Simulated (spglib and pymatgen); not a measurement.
## RbBiF4 structure problem

```
CELL_PARAMETERS angstrom
      0.00000     6.03595     6.03595
      6.03595     0.00000     6.03595
      6.03595     6.03595     0.00000
ATOMIC_POSITIONS crystal
  Rb 0.62500 0.62500 0.12500
  Rb 0.62500 0.12500 0.62500
  Rb 0.62500 0.62500 0.62500
  Rb 0.12500 0.62500 0.62500
  Bi 0.62500 0.12500 0.12500
  Bi 0.12500 0.12500 0.62500
  Bi 0.12500 0.62500 0.12500
  Bi 0.12500 0.12500 0.12500
  F  0.46263 0.46263 0.03737
  F  0.21263 0.21263 0.78737
  F  0.03737 0.03737 0.46263
  F  0.78737 0.78737 0.21263
  F  0.03737 0.46263 0.46263
  F  0.78737 0.21263 0.21263
  F  0.46263 0.03737 0.03737
  F  0.21263 0.78737 0.78737
  F  0.46263 0.03737 0.46263
  F  0.21263 0.78737 0.21263
  F  0.03737 0.46263 0.03737
  F  0.78737 0.21263 0.78737
  F  0.75000 0.75000 0.75000
  F  0.50000 0.50000 0.50000
  F  0.25000 0.25000 0.25000
  F  0.00000 0.00000 0.00000
```

Q: Write the same structure as an XYZ file.

A: 
```xyz
24
Lattice="0.0000 6.0359 6.0359 6.0359 0.0000 6.0359 6.0359 6.0359 0.0000" Properties=species:S:1:pos:R:3 pbc="T T T"
Rb     4.5270     4.5270     7.5449
Rb     4.5270     7.5449     4.5270
Rb     7.5449     7.5449     7.5449
Rb     7.5449     4.5270     4.5270
Bi     1.5090     4.5270     4.5270
Bi     4.5270     4.5270     1.5090
Bi     4.5270     1.5090     4.5270
Bi     1.5090     1.5090     1.5090
F      3.0180     3.0180     5.5848
F      6.0359     6.0359     2.5668
F      3.0180     3.0180     0.4511
F      6.0359     6.0359     9.5050
F      5.5848     3.0180     3.0180
F      2.5668     6.0359     6.0359
F      0.4511     3.0180     3.0180
F      9.5050     6.0359     6.0359
F      3.0180     5.5848     3.0180
F      6.0359     2.5668     6.0359
F      3.0180     0.4511     3.0180
F      6.0359     9.5050     6.0359
F      9.0539     9.0539     9.0539
F      6.0359     6.0359     6.0359
F      3.0180     3.0180     3.0180
F      0.0000     0.0000     0.0000
```

The structure is the DFT-relaxed one (GGA, GGA+U or r2SCAN) of Materials Project entry mp-615746. Analysis: spglib and pymatgen, 0.01 Å.
